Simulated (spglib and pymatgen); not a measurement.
Dy3BeCrS7 in P6₃

Space group P6₃ (No. 173); a = b = 9.584 Å, c = 6.016 Å, α = β = 90.00°, γ = 120.00°

```tsv
atom	site	symmetry	x	y	z
Dy	6c	1	0.3927	0.2439	0.2339
Be	2b	3..	0.3333	0.6667	0.1499
Cr	2a	3..	0.0000	0.0000	0.0407
S	6c	1	0.0894	0.2274	0.2997
S	6c	1	0.1021	0.5815	0.0137
S	2b	3..	0.6667	0.3333	0.0000
```

Q: Expand the sites to the full conventional cell.

A: 24 atoms, in fractional coordinates:

| atom | x | y | z |
|---|---|---|---|
| Dy | 0.1488 | 0.3927 | 0.7339 |
| Dy | 0.2439 | 0.8512 | 0.7339 |
| Dy | 0.3927 | 0.2439 | 0.2339 |
| Dy | 0.6073 | 0.7561 | 0.7339 |
| Dy | 0.7561 | 0.1488 | 0.2339 |
| Dy | 0.8512 | 0.6073 | 0.2339 |
| Be | 0.3333 | 0.6667 | 0.1499 |
| Be | 0.6667 | 0.3333 | 0.6499 |
| Cr | 0.0000 | 0.0000 | 0.0407 |
| Cr | 0.0000 | 0.0000 | 0.5407 |
| S | 0.0894 | 0.2274 | 0.2997 |
| S | 0.1380 | 0.9106 | 0.2997 |
| S | 0.2274 | 0.1380 | 0.7997 |
| S | 0.7726 | 0.8620 | 0.2997 |
| S | 0.8620 | 0.0894 | 0.7997 |
| S | 0.9106 | 0.7726 | 0.7997 |
| S | 0.1021 | 0.5815 | 0.0137 |
| S | 0.4185 | 0.5206 | 0.0137 |
| S | 0.4794 | 0.8979 | 0.0137 |
| S | 0.5206 | 0.1021 | 0.5137 |
| S | 0.5815 | 0.4794 | 0.5137 |
| S | 0.8979 | 0.4185 | 0.5137 |
| S | 0.3333 | 0.6667 | 0.5000 |
| S | 0.6667 | 0.3333 | 0.0000 |

Structure: Materials Project mp-1191669, relaxed with DFT. By spglib and pymatgen, symprec 0.01 Å.
